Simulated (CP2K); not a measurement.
Band structure of CaPt5 (P1, 6 atoms in the cell).

```
CELL_PARAMETERS angstrom
      5.35566     0.00000     0.00000
     -2.67783     4.63814     0.00000
      0.00000     0.00000     4.39443
ATOMIC_POSITIONS crystal
  Ca 0.00031 0.00096 0.01205
  Pt 0.33242 0.68951 0.03193
  Pt 0.67420 0.33655 0.94939
  Pt 0.50294 0.99927 0.49920
  Pt 0.49092 0.50172 0.51942
  Pt 0.99922 0.47200 0.48802
```

Method of the run: CP2K with LDA (Pade form), GPW, DZVP-MOLOPT-SR-GTH basis, GTH-PADE potentials (GTH_POTENTIALS).

Settings: CUTOFF = 500 Ry; REL_CUTOFF = 60 Ry; SMEAR/METHOD = GAUSSIAN; SIGMA = 0.1 eV; KPOINTS/SCHEME = MONKHORST-PACK 4 4 4; GAMMA_CENTERED = T; XC_FUNCTIONAL = PADE; Ca/BASIS_SET = DZVP-MOLOPT-SR-GTH-q10; Ca/POTENTIAL = GTH-PADE-q10; Pt/BASIS_SET = DZVP-MOLOPT-SR-GTH-q18; Pt/POTENTIAL = GTH-PADE-q18; METHOD = GPW; EPS_DEFAULT = 1e-10; EXTRAPOLATION = USE_GUESS.

The starting cell comes from a database of computed structures (which also holds hypothetical and non-ambient phases and stackings), without a prior relaxation at this level. Its atoms were displaced at random from the sites of space group no. 191. Spin-orbit coupling is off. Spin polarisation is off. Values carry the incompleteness of an atom-centred basis.

Levels in eV from the Fermi level, bands 47 to 52:
```
point     47     48     49     50     51    52
-----  -----  -----  -----  -----  -----  ----
Γ      -0.73   0.48   0.61   0.73   0.92  1.66
M      -1.06  -0.92  -0.80  -0.58   0.65  1.14
K      -1.30  -0.85  -0.74  -0.56  -0.16  0.59
A      -0.45  -0.30   0.36   0.69   0.82  1.06
L      -1.03  -0.60  -0.55  -0.44   0.11  0.85
H      -1.06  -0.82  -0.57  -0.22  -0.10  0.66
```

Bands cross the Fermi level along this path, so the cell is metallic at this level.

Higher empty bands are left out: an atom-centred basis made for the valence describes them poorly.
